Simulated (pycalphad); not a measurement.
An equivalent pycalphad script:

```python
from pycalphad import Database, equilibrium, calculate, variables as v
import numpy as np
db = Database('COST507.tdb')
comps = ['CE', 'AL', 'VA']
phases = ['AL11_CEND3H', 'AL11_CEND3L', 'AL2_CEND', 'AL3_CEND', 'AL_CEND', 'AL_CEND3H', 'AL_CEND3L', 'BCC_A2', 'FCC_A1', 'LIQUID']
eq = equilibrium(db, comps, phases, {v.X('AL'): 0.1116, v.T: np.arange(1200, 399, -20), v.P: 101325, v.N: 1}, output=['HM', 'SM'])
```

CALPHAD calculation (pycalphad, COST 507 light-alloy database (1999)), 1 atm. The database dates from 1999; later assessments differ in places, in temperatures and in the compounds included. Phase fractions are per mole of atoms. Diffusion is slow at the low end, where real alloys seldom reach equilibrium.

Results at three of the temperatures:

```
T = 980.00 K, P = 101325 Pa, N = 1 mol of atoms
G = -87012 J/mol, H = 17341 J/mol, S = 106.48 J/(mol K)  (SER reference)
chemical potentials (J/mol): Ce -82888, Al -119844
phase             fraction      x(Ce)      x(Al)
LIQUID              1.0000     0.8884     0.1116
```

```
T = 660.00 K, P = 101325 Pa, N = 1 mol of atoms
G = -56593 J/mol, H = -255 J/mol, S = 85.36 J/(mol K)  (SER reference)
chemical potentials (J/mol): Ce -50449, Al -105508
phase             fraction      x(Ce)      x(Al)
FCC_A1              0.5536     1.0000   8.28e-12
AL_CEND3H           0.4464     0.7500     0.2500
```

```
T = 580.00 K, P = 101325 Pa, N = 1 mol of atoms
G = -49923 J/mol, H = -2749 J/mol, S = 81.33 J/(mol K)  (SER reference)
chemical potentials (J/mol): Ce -43203, Al -103420
phase             fraction      x(Ce)      x(Al)
FCC_A1              0.5536     1.0000   1.12e-12
AL_CEND3H           0.4464     0.7500     0.2500
```

Changes of the phase set, refined by bisection:

```json
[
 {"T (°C)": "642.8", "phases above": "liquid", "phases below": "fcc + liquid"},
 {"T (°C)": "584.3", "phases above": "fcc + liquid", "phases below": "AL_CEND3H + fcc"},
 {"T (°C)": "249.9", "phases above": "AL_CEND3H + fcc", "phases below": "AL_CEND3L + fcc"}
]
```

Database names, with the compositions (at.%) that they take in these runs: AL_CEND3H: Ce 75 Al 25; AL_CEND3L: Ce 75 Al 25. FCC_A1 is fcc.
